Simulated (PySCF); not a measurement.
Si(Cl)2(Br)(Me) (CH3BrCl2Si), SMILES C[Si](Cl)(Cl)Br.

Coordinates come from a TPSSh-D3(BJ)/def2-SVP optimisation.

Two levels are set side by side: TDA-PBE/def2-SVPD (PySCF) and TDA-PBE0/def2-SVPD (PySCF). Vertical, same geometry. The lowest singlet is HOMO→LUMO 98 % with PBE and HOMO→LUMO 97 % with the other functional; states are paired by order. Differences are taken from unrounded values.

```json
[
 {"quantity": "lowest singlet excitation (eV)", "TDA-PBE0": "6.73"},
 {"quantity": "lowest triplet excitation (TDA) (eV)", "TDA-PBE0": "6.24"}
]
```

**Question.** What does TDA-PBE give, and how far is it from TDA-PBE0? (The exact figures need the calculation; the answer reports its results.)

**Answer.** 
```tsv
quantity	TDA-PBE	TDA-PBE minus TDA-PBE0
lowest singlet excitation (eV)	6.07	-0.65
lowest triplet excitation (TDA) (eV)	5.71	-0.53
```

Functionals without exact exchange tend to place singlet excitations lower, as here. Differences between two approximate levels are no errors against the true value.

Rough cost on one machine, each run with all the roots and properties that it gave: TDA-PBE0 against TDA-PBE about 3 times.
